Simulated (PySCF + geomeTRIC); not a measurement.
Species: [Sc(H)3] (charge 0, multiplicity 1).

### Question
Give a relaxed geometry from PySCF + geomeTRIC with BP86-D3(BJ)/def2-SVP.

### Answer
the end point of this relaxation.
Z-matrix (Å, degrees):
```
Sc
H 1 1.8172
H 1 1.8172 2 120.00
H 1 1.8172 2 120.00 3 179.99
```
